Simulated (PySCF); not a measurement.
Gas-phase reaction: Al₂O + 2 HCl → AlCl₂OH + AlH

Method: PySCF energies plus ideal-gas RRHO corrections (1 bar). S°(298 K) at PBE0/def2-TZVP differs from the NASA 1993 table for Al₂O (+6 J/mol/K); whether the harmonic model or the table's entry is off was not settled. † marks an energy on the PBE0/def2-TZVP geometry and frequencies; other levels use their own. MP2 and CCSD(T) freeze the core. 6-31G* has spherical d functions here. All species are closed-shell singlets. B3LYP is the form with VWN-RPA correlation. AlCl₂OH: computed as isolated molecules; such fragments, hydroxides, amides, oligomers or adducts are transient or little studied in the gas. MP2 isn't extrapolated to the basis-set limit; its ΔH°(298 K) is -150.1 kJ in def2-SVP and -151.6 kJ in def2-TZVPP. CCSD(T) isn't extrapolated to the basis-set limit; its ΔH°(298 K) is -134.0 kJ in def2-SVP and -139.9 kJ in def2-TZVPP. The harmonic model lacks anharmonicity and excited electronic states, which grow with temperature; levels with a mode under 35 cm⁻¹ are left out. Soft modes under 120 cm⁻¹ make the harmonic entropy rough for Al₂O. Warning, large T1 diagnostic: Al₂O (CCSD(T)/def2-SVP†).

ΔH° and ΔS° at 298 K: B3LYP/6-31G* -138 kJ, -123 J/K; B3LYP/def2-TZVP† -132 kJ, -121 J/K; CCSD(T)/def2-SVP† -134 kJ, -121 J/K; CCSD(T)/def2-TZVPP† -140 kJ, -121 J/K; HF/6-31G* -172 kJ, -122 J/K; MP2/def2-SVP† -150 kJ, -121 J/K.

Task: With the heat capacities included, give log10 K (1 bar) at 500, 600, 800, 1200, 2500 K from B3LYP/6-31G*, B3LYP/def2-TZVP†, CCSD(T)/def2-SVP†, CCSD(T)/def2-TZVPP†, HF/6-31G*, MP2/def2-SVP†.

Result: 
```csv
T (K),B3LYP/6-31G*,B3LYP/def2-TZVP†,CCSD(T)/def2-SVP†,CCSD(T)/def2-TZVPP†,HF/6-31G*,MP2/def2-SVP†
500,8.0,7.5,7.7,8.3,11.6,9.4
600,5.6,5.2,5.4,5.9,8.6,6.8
800,2.7,2.4,2.5,2.9,4.9,3.5
1200,-0.2,-0.4,-0.3,-0.1,1.3,0.4
2500,-3.1,-3.2,-3.1,-3.0,-2.4,-2.8
```
